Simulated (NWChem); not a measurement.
```csv
,SMILES,formula,geometry optimised at
A,C(=[N][In]([Cl])[Cl])=O,CCl2InNO,PBE0/def2-SVP
B,C[SiH](C)I,C2H7ISi,PBE-D3(BJ)/def2-SVP
C,[CH3][Sn]([F])([Cl])[Cl],CH3Cl2FSn,PBE0/def2-SVP
D,[Cl][Be][GeH3],BeGeH3Cl,PBE0/def2-SVP
```

Task: Rank by dipole moment, lowest first, as NWChem gives it at PBE/def2-SVP; def2 core potentials past Kr. Flexible species stand in one conformer each, which need not be the lowest.

Result: D (0.07 D), A (0.93 D), B (2.34 D), C (3.70 D)
